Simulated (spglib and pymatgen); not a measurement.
# Zr3Sb4Pt3 in I-43d

Space group I-43d (No. 220); a = b = c = 9.444 Å, α = β = γ = 90.00°

```json
[
 {"atom": "Zr", "site": "12a", "symmetry": "-4..", "x": "0.0000", "y": "0.2500", "z": "0.3750"},
 {"atom": "Sb", "site": "16c", "symmetry": ".3.", "x": "0.0900", "y": "0.0900", "z": "0.0900"},
 {"atom": "Pt", "site": "12b", "symmetry": "-4..", "x": "0.1250", "y": "0.5000", "z": "0.2500"}
]
```

Question: Do the factor-group analysis of the Γ-point phonons.

Answer: Point group -43m, 20 atoms in the primitive cell, 60 modes. Γ = A1 + 3A2 + 4E + 7T1 + 9T2. Acoustic: T2. IR active: 8T2. Raman active: A1 + 4E + 8T2. Silent: 3A2 + 7T1. (Labels as in phonopy's character tables, standard setting.)

Coordinates from mp-1207448 of the Materials Project (computed, not measured). Worked out with spglib and pymatgen to 0.01 Å.
